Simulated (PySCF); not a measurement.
Gas-phase reaction: Ge₂H₆ + 3 GeHF₃ + HF → 5 GeH₂F₂

Energies from PySCF, thermal terms from the rigid-rotor harmonic-oscillator model, ideal gas at 1 bar. † marks an energy on the PBE0/def2-TZVP geometry and frequencies; other levels use their own. CCSD(T) freezes the core. 6-31G* has spherical d functions here. All species are closed-shell singlets. B3LYP is the form with VWN-RPA correlation. Ge: all electrons, no relativistic terms. GeHF₃, GeH₂F₂: computed as isolated molecules; such fragments, hydroxides, amides, oligomers or adducts are transient or little studied in the gas. CCSD(T) isn't extrapolated to the basis-set limit.

B3LYP/6-31G* gives ΔH°(298 K) = -45 kJ.

Q: What do CCSD(T)/def2-SVP†, PBE/def2-TZVP†, PBE0/def2-TZVP give?

A: CCSD(T)/def2-SVP†: -18 kJ; PBE/def2-TZVP†: -14 kJ; PBE0/def2-TZVP: -10 kJ. For scale, ΔH°(298 K) is -45 kJ at this level, -20 kJ at ωB97M-V/def2-TZVP†, and runs from -53 to 4 kJ over the 19 levels computed († marks an energy on the PBE0/def2-TZVP geometry).
